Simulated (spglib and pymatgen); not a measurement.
A powder of HfCuGe is tetragonal.

Simulated powder pattern, Co Kα, λ = 1.79026 Å (kinematic, ideal powder, no thermal factors, no anomalous dispersion; the 18 strongest lines at most, above 1 %, up to 2θ = 90°):

| 2θ (°) | I/Imax (%) |
|---|---|
| 15.32 | 6.3 |
| 28.65 | 10.0 |
| 30.92 | 13 |
| 36.24 | 78 |
| 39.38 | 71 |
| 42.49 | 94 |
| 47.14 | 41 |
| 48.37 | 56 |
| 50.89 | 100 |
| 56.92 | 78 |
| 63.06 | 16 |
| 66.19 | 7.1 |
| 69.37 | 27 |
| 76.94 | 40 |
| 77.87 | 30 |
| 78.21 | 6.9 |
| 80.40 | 29 |
| 84.74 | 26 |

Task: Assign Miller indices and find the cell.

Result: Centring I, a = 3.757 Å, b = 3.757 Å, c = 13.431 Å, α = 90.00°, β = 90.00°, γ = 90.00°. Lines: 15.32° (002), 28.65° (101), 30.92° (004), 36.24° (103), 39.38° (110), 42.49° (112), 47.14° (006), 48.37° (105), 50.89° (114), 56.92° (200), 63.06° (116), 66.19° (204), 69.37° (213), 76.94° (206), 77.87° (215), 78.21° (118), 80.40° (109), 84.74° (220). The structure behind the pattern has space group I4/mmm (No. 139); the lines alone need not fix it.

The structure is the DFT-relaxed one (GGA, GGA+U or r2SCAN) of Materials Project entry mp-1077453. Analysis: spglib and pymatgen, 0.01 Å.
